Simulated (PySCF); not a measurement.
Gas-phase reaction: WO3 + 3 Cl2 ⇌ WOCl4 + 2 ClO

Method: PySCF energies plus ideal-gas RRHO corrections (1 bar). † marks an energy on the PBE0/def2-TZVP geometry and frequencies. Open shells (unrestricted): ClO (multiplicity 2, electronic degeneracy 4); the rest are closed-shell singlets. Spin-orbit splitting is ignored; it lowers the true energy and changes the entropy of ClO. B3LYP is the form with VWN-RPA correlation. W: scalar-relativistic def2 core potential, no spin-orbit coupling. The harmonic model lacks anharmonicity and excited electronic states, which grow with temperature; levels with a mode under 35 cm⁻¹ are left out. Soft modes under 120 cm⁻¹ make the harmonic entropy rough for WOCl4.

ΔH° and ΔS° at 298 K: B3LYP/def2-TZVP† -97 kJ, -115 J/K; BLYP/def2-TZVP† -72 kJ, -115 J/K; PBE/def2-TZVP† -99 kJ, -115 J/K.

**Question.** With the heat capacities included, give log10 K (1 bar) at 500, 1200, 1400, 1800, 2000 K from B3LYP/def2-TZVP†, BLYP/def2-TZVP†, PBE/def2-TZVP†.

**Answer.** 
```
T (K)  B3LYP/def2-TZVP†  BLYP/def2-TZVP†  PBE/def2-TZVP†
-----  ----------------  ---------------  --------------
500                 4.2              1.6             4.5
1200               -1.3             -2.4            -1.1
1400               -1.8             -2.7            -1.7
1800               -2.4             -3.2            -2.4
2000               -2.6             -3.3            -2.6
```
